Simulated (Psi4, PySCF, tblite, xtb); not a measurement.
Intermolecular potential of CO2 ··· CH4O (SMILES O=C=O and CO). Monomers: optimised at B3LYP-D3(BJ) (def2-TZVP), held rigid. Orientation: lowest of the rigid-body minima from ten starts at GFN2-xTB. R is the distance of the centres of mass, along which the second monomer moves.

Methods: GFN1-xTB (xtb); GFN2-xTB (tblite); RKS-B3LYP/LANL2DZ = restricted B3LYP/LANL2DZ, no counterpoise correction (PySCF); SAPT0/jun-cc-pVDZ, frozen core (Psi4).

Interaction energies in kcal/mol; the last columns give the difference from SAPT0:

```json
[
 {"R / Å": "2.45", "GFN1-xTB": "8.59", "GFN2-xTB": "6.10", "RKS-B3LYP/LANL2DZ": "8.50", "SAPT0/jun-cc-pVDZ": "9.78", "GFN1-xTB − SAPT0/jun-cc-pVDZ": "-1.19", "GFN2-xTB − SAPT0/jun-cc-pVDZ": "-3.68", "RKS-B3LYP/LANL2DZ − SAPT0/jun-cc-pVDZ": "-1.28"},
 {"R / Å": "2.63", "GFN1-xTB": "1.50", "GFN2-xTB": "0.12", "RKS-B3LYP/LANL2DZ": "0.34", "SAPT0/jun-cc-pVDZ": "1.61", "GFN1-xTB − SAPT0/jun-cc-pVDZ": "-0.12", "GFN2-xTB − SAPT0/jun-cc-pVDZ": "-1.49", "RKS-B3LYP/LANL2DZ − SAPT0/jun-cc-pVDZ": "-1.28"},
 {"R / Å": "2.89", "GFN1-xTB": "-1.83", "GFN2-xTB": "-2.62", "RKS-B3LYP/LANL2DZ": "-3.88", "SAPT0/jun-cc-pVDZ": "-2.91", "GFN1-xTB − SAPT0/jun-cc-pVDZ": "1.08", "GFN2-xTB − SAPT0/jun-cc-pVDZ": "0.29", "RKS-B3LYP/LANL2DZ − SAPT0/jun-cc-pVDZ": "-0.97"},
 {"R / Å": "3.06", "GFN1-xTB": "-2.25", "GFN2-xTB": "-2.89", "RKS-B3LYP/LANL2DZ": "-4.43", "SAPT0/jun-cc-pVDZ": "-3.66", "GFN1-xTB − SAPT0/jun-cc-pVDZ": "1.41", "GFN2-xTB − SAPT0/jun-cc-pVDZ": "0.77", "RKS-B3LYP/LANL2DZ − SAPT0/jun-cc-pVDZ": "-0.77"},
 {"R / Å": "3.23", "GFN1-xTB": "-2.19", "GFN2-xTB": "-2.74", "RKS-B3LYP/LANL2DZ": "-4.28", "SAPT0/jun-cc-pVDZ": "-3.67", "GFN1-xTB − SAPT0/jun-cc-pVDZ": "1.48", "GFN2-xTB − SAPT0/jun-cc-pVDZ": "0.92", "RKS-B3LYP/LANL2DZ − SAPT0/jun-cc-pVDZ": "-0.62"},
 {"R / Å": "3.44", "GFN1-xTB": "-1.90", "GFN2-xTB": "-2.39", "RKS-B3LYP/LANL2DZ": "-3.73", "SAPT0/jun-cc-pVDZ": "-3.26", "GFN1-xTB − SAPT0/jun-cc-pVDZ": "1.36", "GFN2-xTB − SAPT0/jun-cc-pVDZ": "0.86", "RKS-B3LYP/LANL2DZ − SAPT0/jun-cc-pVDZ": "-0.47"},
 {"R / Å": "3.73", "GFN1-xTB": "-1.47", "GFN2-xTB": "-1.89", "RKS-B3LYP/LANL2DZ": "-2.85", "SAPT0/jun-cc-pVDZ": "-2.53", "GFN1-xTB − SAPT0/jun-cc-pVDZ": "1.06", "GFN2-xTB − SAPT0/jun-cc-pVDZ": "0.63", "RKS-B3LYP/LANL2DZ − SAPT0/jun-cc-pVDZ": "-0.32"},
 {"R / Å": "4.09", "GFN1-xTB": "-1.05", "GFN2-xTB": "-1.39", "RKS-B3LYP/LANL2DZ": "-1.96", "SAPT0/jun-cc-pVDZ": "-1.76", "GFN1-xTB − SAPT0/jun-cc-pVDZ": "0.70", "GFN2-xTB − SAPT0/jun-cc-pVDZ": "0.37", "RKS-B3LYP/LANL2DZ − SAPT0/jun-cc-pVDZ": "-0.20"},
 {"R / Å": "4.54", "GFN1-xTB": "-0.70", "GFN2-xTB": "-0.92", "RKS-B3LYP/LANL2DZ": "-1.21", "SAPT0/jun-cc-pVDZ": "-1.11", "GFN1-xTB − SAPT0/jun-cc-pVDZ": "0.41", "GFN2-xTB − SAPT0/jun-cc-pVDZ": "0.19", "RKS-B3LYP/LANL2DZ − SAPT0/jun-cc-pVDZ": "-0.10"},
 {"R / Å": "5.27", "GFN1-xTB": "-0.38", "GFN2-xTB": "-0.48", "RKS-B3LYP/LANL2DZ": "-0.58", "SAPT0/jun-cc-pVDZ": "-0.56", "GFN1-xTB − SAPT0/jun-cc-pVDZ": "0.19", "GFN2-xTB − SAPT0/jun-cc-pVDZ": "0.08", "RKS-B3LYP/LANL2DZ − SAPT0/jun-cc-pVDZ": "-0.02"},
 {"R / Å": "6.23", "GFN1-xTB": "-0.18", "GFN2-xTB": "-0.23", "RKS-B3LYP/LANL2DZ": "-0.27", "SAPT0/jun-cc-pVDZ": "-0.26", "GFN1-xTB − SAPT0/jun-cc-pVDZ": "0.08", "GFN2-xTB − SAPT0/jun-cc-pVDZ": "0.04", "RKS-B3LYP/LANL2DZ − SAPT0/jun-cc-pVDZ": "-0.01"},
 {"R / Å": "7.55", "GFN1-xTB": "-0.07", "GFN2-xTB": "-0.09", "RKS-B3LYP/LANL2DZ": "-0.12", "SAPT0/jun-cc-pVDZ": "-0.11", "GFN1-xTB − SAPT0/jun-cc-pVDZ": "0.03", "GFN2-xTB − SAPT0/jun-cc-pVDZ": "0.02", "RKS-B3LYP/LANL2DZ − SAPT0/jun-cc-pVDZ": "-0.01"}
]
```

GFN1-xTB is furthest from SAPT0/jun-cc-pVDZ at 3.23 (1.48 kcal/mol, above); its mean absolute difference over the points is 0.76 kcal/mol.

GFN2-xTB is furthest from SAPT0/jun-cc-pVDZ at 2.45 (-3.68 kcal/mol, below); its mean absolute difference over the points is 0.78 kcal/mol.

RKS-B3LYP/LANL2DZ is furthest from SAPT0/jun-cc-pVDZ at 2.45 (-1.28 kcal/mol, below); its mean absolute difference over the points is 0.50 kcal/mol.
